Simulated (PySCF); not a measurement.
Calculation: B3LYP-D3(BJ)/def2-TZVP (PySCF). All species are isolated molecules in the gas phase. One relaxed conformer stands for a flexible species; it need not be the lowest. B3LYP has the VWN-RPA correlation part, as in Gaussian. 

Reference species (SMILES): `CC(C)O` (C–C–O–H torsion 178°) (neutral, multiplicity 1).

```yaml
HOMO: -7.53 eV
HOMO–LUMO gap: 8.13 eV
```

Changed species: `CCCO` (C–C–C–O torsion -178°, C–C–O–H torsion -59°).

Q: Give the shifts of the HOMO and HOMO–LUMO gap.

A: the HOMO hardly moves; the HOMO–LUMO gap increases by 0.11 eV, to 8.24 eV.
